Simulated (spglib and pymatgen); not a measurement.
NbNiB₂ in Pnma

Space group Pnma (No. 62); a = 6.049 Å, b = 3.129 Å, c = 8.210 Å, α = 90.00°, β = 90.00°, γ = 90.00°

| atom | site | symmetry | x | y | z |
|---|---|---|---|---|---|
| Nb | 4c | .m. | 0.1322 | 0.2500 | 0.8673 |
| Ni | 4c | .m. | 0.4990 | 0.2500 | 0.1151 |
| B | 4c | .m. | 0.2412 | 0.2500 | 0.5769 |
| B | 4c | .m. | 0.1709 | 0.2500 | 0.1670 |

In the conventional cell, repeated periodically, the B atom at (0.2412, 0.2500, 0.5769) of the first cell is removed; no atom relaxes.

Task: What space group results, and how do the sites split?

Result: Monoclinic, point group m (order 2, from 8), Pearson symbol mP15. (No energy is implied.) Sites in one of the equivalent settings:

Space group Pm (No. 6); a = 6.0493 Å, b = 3.1289 Å, c = 8.2104 Å, α = β = γ = 90.00°

```json
[
 {"atom": "Nb", "site": "1a", "symmetry": "m", "x": "0.1322", "y": "0.0000", "z": "0.8673"},
 {"atom": "Nb", "site": "1b", "symmetry": "m", "x": "0.8678", "y": "0.5000", "z": "0.1327"},
 {"atom": "Nb", "site": "1b", "symmetry": "m", "x": "0.3678", "y": "0.5000", "z": "0.3673"},
 {"atom": "Nb", "site": "1a", "symmetry": "m", "x": "0.6322", "y": "0.0000", "z": "0.6327"},
 {"atom": "Ni", "site": "1a", "symmetry": "m", "x": "0.9990", "y": "0.0000", "z": "0.3849"},
 {"atom": "Ni", "site": "1b", "symmetry": "m", "x": "0.0010", "y": "0.5000", "z": "0.6151"},
 {"atom": "Ni", "site": "1b", "symmetry": "m", "x": "0.5010", "y": "0.5000", "z": "0.8849"},
 {"atom": "Ni", "site": "1a", "symmetry": "m", "x": "0.4990", "y": "0.0000", "z": "0.1151"},
 {"atom": "B", "site": "1b", "symmetry": "m", "x": "0.7588", "y": "0.5000", "z": "0.4231"},
 {"atom": "B", "site": "1b", "symmetry": "m", "x": "0.2588", "y": "0.5000", "z": "0.0769"},
 {"atom": "B", "site": "1a", "symmetry": "m", "x": "0.7412", "y": "0.0000", "z": "0.9231"},
 {"atom": "B", "site": "1a", "symmetry": "m", "x": "0.1709", "y": "0.0000", "z": "0.1670"},
 {"atom": "B", "site": "1b", "symmetry": "m", "x": "0.8291", "y": "0.5000", "z": "0.8330"},
 {"atom": "B", "site": "1b", "symmetry": "m", "x": "0.3291", "y": "0.5000", "z": "0.6670"},
 {"atom": "B", "site": "1a", "symmetry": "m", "x": "0.6709", "y": "0.0000", "z": "0.3330"}
]
```

Coordinates from mp-1188857 of the Materials Project (computed, not measured). Worked out with spglib and pymatgen to 0.01 Å.
